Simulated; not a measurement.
A set of cells, compared by their density of states at the Fermi level.

Cell A: a supercell of 64 sites of Nb3Sn (A15 (Cr3Si type), Pm-3n) with Nb on a Sn site (11 Nb at 2.89–3.04 Å and 1 Sn at 2.92 Å); Sn on a Nb site (3 Nb at 2.75–2.92 Å and 3 Sn at 3.08–3.16 Å); the closest two of these centres are 2.9 Å apart; spin state with PBE: run without spin, k-point mesh 4×4×4.
```
CELL_PARAMETERS angstrom
     10.64068     0.00000     0.00000
      0.00000    10.64068     0.00000
      0.00000     0.00000    10.64068
ATOMIC_POSITIONS crystal
  Nb 0.12443 0.99787 0.25023
  Nb 0.37429 0.99822 0.25043
  Nb 0.25007 0.37616 0.00000
  Nb 0.24938 0.12611 0.00000
  Nb 0.99930 0.25125 0.37767
  Nb 0.99958 0.25318 0.12543
  Sn 0.99988 0.00160 0.00000
  Sn 0.25015 0.24852 0.24974
  Nb 0.12443 0.99787 0.74977
  Nb 0.37429 0.99822 0.74957
  Nb 0.24799 0.37429 0.50000
  Nb 0.24782 0.12319 0.50000
  Nb 0.99958 0.25318 0.87457
  Nb 0.99930 0.25125 0.62233
  Sn 0.00067 0.99942 0.50000
  Sn 0.25015 0.24852 0.75026
  Nb 0.12146 0.49879 0.25262
  Nb 0.37589 0.49840 0.25120
  Nb 0.24948 0.87410 0.00000
  Nb 0.25094 0.62467 0.00000
  Nb 0.00182 0.74896 0.37633
  Nb 0.00066 0.74999 0.12545
  Sn 0.00044 0.50170 0.00000
  Sn 0.25087 0.74834 0.25008
  Nb 0.12146 0.49879 0.74738
  Nb 0.37589 0.49840 0.74880
  Nb 0.24841 0.87266 0.50000
  Nb 0.24558 0.61985 0.50000
  Nb 0.00066 0.74999 0.87455
  Nb 0.00182 0.74896 0.62367
  Nb 0.00390 0.49659 0.50000
  Sn 0.25087 0.74834 0.74992
  Nb 0.62474 0.00100 0.25054
  Nb 0.87576 0.00097 0.25017
  Nb 0.74983 0.37750 0.00000
  Nb 0.75002 0.12739 0.00000
  Nb 0.50036 0.24902 0.37500
  Nb 0.50003 0.25231 0.12580
  Sn 0.49957 0.00166 0.00000
  Sn 0.74995 0.25000 0.24844
  Nb 0.62474 0.00100 0.74946
  Nb 0.87576 0.00097 0.74983
  Nb 0.75022 0.36561 0.50000
  Nb 0.75051 0.12415 0.50000
  Nb 0.50003 0.25231 0.87420
  Nb 0.50036 0.24902 0.62500
  Sn 0.49709 0.99935 0.50000
  Sn 0.74995 0.25000 0.75156
  Nb 0.62395 0.49910 0.24972
  Nb 0.87723 0.50020 0.25136
  Nb 0.74957 0.87791 0.00000
  Nb 0.74970 0.62629 0.00000
  Nb 0.50121 0.74938 0.37565
  Nb 0.50017 0.75115 0.12608
  Sn 0.50011 0.50171 0.00000
  Sn 0.75044 0.75569 0.24225
  Nb 0.62395 0.49910 0.75028
  Nb 0.87723 0.50020 0.74864
  Nb 0.74908 0.88460 0.50000
  Sn 0.76119 0.62381 0.50000
  Nb 0.50017 0.75115 0.87392
  Nb 0.50121 0.74938 0.62435
  Sn 0.49397 0.49496 0.50000
  Sn 0.75044 0.75569 0.75775
```

Cell B: a supercell of 64 sites of Nb3Sn (A15 (Cr3Si type), Pm-3n) with one empty Nb site amid 2 Nb and 4 Sn; spin state with PBE: run without spin, k-point mesh 4×4×4.
```xyz
63
Lattice="10.6407 0.0000 0.0000 0.0000 10.6407 0.0000 0.0000 0.0000 10.6407" Properties=species:S:1:pos:R:3 pbc="T T T"
Nb     1.3229    -0.0120     2.6681
Nb     3.9975    -0.0120     2.6681
Nb     2.6602     3.9847     0.0000
Nb     2.6602     1.3301     0.0000
Nb    -0.0102     2.6651     4.0017
Nb    -0.0079     2.6722     1.3373
Sn    -0.0025     0.0054     0.0000
Sn     2.6602     2.6548     2.6627
Nb     1.3229    -0.0120     7.9726
Nb     3.9975    -0.0120     7.9726
Nb     2.6602     4.0024     5.3203
Nb     2.6602     1.3303     5.3203
Nb    -0.0079     2.6722     9.3034
Nb    -0.0102     2.6651     6.6390
Sn    -0.0067     0.0087     5.3203
Sn     2.6602     2.6548     7.9780
Nb     1.3195     5.3178     2.6756
Nb     4.0008     5.3178     2.6756
Nb     2.6602     9.3161     0.0000
Nb     2.6602     6.6504     0.0000
Nb     0.0339     8.0073     3.9868
Nb    -0.0154     7.9830     1.3406
Sn     0.0067     5.3224     0.0000
Sn     2.6602     7.9784     2.6535
Nb     1.3195     5.3178     7.9651
Nb     4.0008     5.3178     7.9651
Nb     2.6602     9.3104     5.3203
Nb     2.6602     6.6259     5.3203
Nb    -0.0154     7.9830     9.3001
Nb     0.0339     8.0073     6.6538
Sn    -0.0328     5.3455     5.3203
Sn     2.6602     7.9784     7.9872
Nb     6.6619    -0.0049     2.6703
Nb     9.2991    -0.0049     2.6703
Nb     7.9805     3.9904     0.0000
Nb     7.9805     1.3299     0.0000
Nb     5.3305     2.6651     4.0017
Nb     5.3282     2.6722     1.3373
Sn     5.3229     0.0054     0.0000
Sn     7.9805     2.6515     2.6669
Nb     6.6619    -0.0049     7.9703
Nb     9.2991    -0.0049     7.9703
Nb     7.9805     4.0300     5.3203
Nb     7.9805     1.3301     5.3203
Nb     5.3282     2.6722     9.3034
Nb     5.3305     2.6651     6.6390
Sn     5.3271     0.0087     5.3203
Sn     7.9805     2.6515     7.9738
Nb     6.6470     5.2935     2.6263
Nb     9.3140     5.2935     2.6263
Nb     7.9805     9.2985     0.0000
Nb     7.9805     6.6749     0.0000
Nb     5.2865     8.0073     3.9868
Nb     5.3358     7.9830     1.3406
Sn     5.3136     5.3224     0.0000
Sn     7.9805     7.9553     2.6929
Nb     6.6470     5.2935     8.0144
Nb     9.3140     5.2935     8.0144
Nb     7.9805     9.2708     5.3203
Nb     5.3358     7.9830     9.3001
Nb     5.2865     8.0073     6.6538
Sn     5.3531     5.3455     5.3203
Sn     7.9805     7.9553     7.9477
```

All numbers come from an electronic-structure code, plane waves with PAW, the program's default PAW set, cutoff 500 eV. The structures are at rest with PBE, within the held lattices; other levels are single points on them. Neutral cells; Fermi-Dirac smearing of at most 0.10 eV in the solids, energies taken to zero width. The lattices are those relaxed with PBE, so at other levels the solids can be strained. Larger cells are relaxed from a start prepared with the learned potential CHGNet, on a coarser mesh till forces fall under 0.03 eV/Å, which some starts already meet. No structure search was made; lower ones may exist. The runs are scalar-relativistic, without spin-orbit coupling. No correction for cell size. A dispersion term ran beside these levels; it doesn't touch the electrons. Both spins, broadened by a Gaussian of 0.2 eV on the run's mesh.

### Question
Give the density of states at the Fermi level (states/eV per atom) at the level r2SCAN, cell by cell.

### Answer
```tsv
system	r2SCAN
A	0.96
B	1.1
```

With r2SCAN the value of B exceeds that of A by 0.14 states/eV per atom.
